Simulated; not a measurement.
## One system, several functionals: Al (fcc), cut as (100) film, 12 layers, bare

Plane waves (420 eV; r2SCAN 500 eV), PAW. Every level runs on PBE's geometry and lattice, references too; where a level's own lattice differs, its energies carry a bias. Cell Al12 with vacuum; energies are static and count from the bulk or sheet. The relaxation kept the symmetry of its start, so a lower minimum of less symmetry isn't excluded. The in-plane lattice is held at the bulk value. The smallest surface cell admits no reconstruction. Γ-centred 16×16×1 mesh, Fermi-Dirac smearing of 0.05 eV. Scalar-relativistic, no spin-orbit coupling.

| level | excess energy per area of one face (J/m²) | work function (eV) | pressure of the bulk reference at PBE's lattice (GPa) | cost of a single point against PBEsol's (rough) |
|---|---|---|---|---|
| LDA | 1.14 | 4.42 | -3.3 | 1.0 |
| PBEsol | … | … | -1.6 | 1 |
| PBE | 0.96 | 4.27 | -0.1 | like PBEsol |
| r2SCAN | … | 4.37 | -3.1 | 2 |

Question: Complete the blanks.

Answer: 
- PBEsol, excess energy per area of one face (J/m²): 1.12
- PBEsol, work function (eV): 4.32
- r2SCAN, excess energy per area of one face (J/m²): 1.11
